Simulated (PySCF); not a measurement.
Gas-phase reaction: 2 SnHCl3 = 2 SnCl2 + H2 + 2 Cl

Energies from PySCF, thermal terms from the rigid-rotor harmonic-oscillator model, ideal gas at 1 bar. † marks an energy on the PBE0/def2-TZVP geometry and frequencies; other levels use their own. MP2 and CCSD(T) freeze the core. Open shells (unrestricted): Cl (multiplicity 2); the rest are closed-shell singlets. Spin-orbit splitting is ignored; it lowers the true energy and changes the entropy of Cl. Sn: scalar-relativistic def2 core potential, no spin-orbit coupling. SnHCl3: computed as isolated molecules; such fragments, hydroxides, amides, oligomers or adducts are transient or little studied in the gas. MP2 isn't extrapolated to the basis-set limit. CCSD(T) isn't extrapolated to the basis-set limit.

| level | ΔH°(298 K), kJ |
|---|---|
| CCSD(T)/def2-SVP† | 479 |
| CCSD(T)/def2-TZVPP† | ___ |
| HF/def2-TZVP† | ___ |
| MP2/def2-SVP† | 522 |
| MP2/def2-TZVPP† | 520 |
| PBE/def2-SVP | 483 |
| PBE/def2-TZVP† | 477 |
| PBE0/def2-SVP† | ___ |
| PBE0/def2-TZVP | ___ |
| r2SCAN/def2-TZVP† | 512 |
| ωB97X-V/def2-TZVP† | 536 |

Q: Fill in the missing entries.

A: 
- CCSD(T)/def2-TZVPP†, ΔH°(298 K), kJ: 501
- HF/def2-TZVP†, ΔH°(298 K), kJ: 376
- PBE0/def2-SVP†, ΔH°(298 K), kJ: 497
- PBE0/def2-TZVP, ΔH°(298 K), kJ: 504
